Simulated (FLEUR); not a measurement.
Converging the k-point mesh: NaF (I4mm, 2 atoms in the cell)

```
CELL_PARAMETERS angstrom
      0.00000     2.32194     2.32194
      2.32194     0.00000     2.32194
      2.32194     2.32194     0.00000
ATOMIC_POSITIONS crystal
  Na 0.01077 0.01077 0.98923
  F  0.50000 0.50000 0.50000
```

Method: FLEUR with PBE, all-electron FLAPW (FLEUR), scalar-relativistic valence.

Base settings: Kmax = 4.3 1/bohr; GmaxXC = 17.2 1/bohr; xcFunctional = pbe; jspins = 1; l_soc = F; mode = hist; fermiSmearingEnergy = 0.00036749 Htr; mesh (inpgen div1-3) = 4 4 4; inpgen gamma flag = true; Gmax = 17.2 1/bohr.

Moved along: kpt_gamma.

Only quantities that move along the ladder and can be compared are tabulated.

The starting cell has typed, rounded lattice constants, without a prior relaxation at this level. Its lattice was rescaled by up to half a per cent. One atom was moved a little off its site on purpose. Values depend on the basis (sphere radii, cutoffs, local orbitals), which need not be converged.

| kpt_div | free energy less the last step's (meV/atom) | gap on the mesh (eV) |
|---|---|---|
| 2 2 2 | 60.95 | 6.366 |
| 3 3 3 | 2.30 | 6.457 |
| 4 4 4 | 0.40 | 6.464 |
| 5 5 5 | -0.03 | 6.464 |
| 6 6 6 | 0.15 | 6.465 |
| 7 7 7 | -0.13 | 6.464 |
| 8 8 8 | 0.06 | 6.464 |
| 9 9 9 | 0.00 | 6.464 |
| 11 11 11 | -0.01 | 6.464 |
| 13 13 13 | 0.01 | 6.464 |
| 14 14 14 | 0.03 | 6.464 |
| 17 17 17 | 0.01 | 6.464 |
| 21 21 21 | 0.00 | 6.464 |

Coarsest kpt_div that holds the free energy within 5 meV/atom of the last step, with all finer ones: 3 3 3; the step before is off by 61 meV/atom.
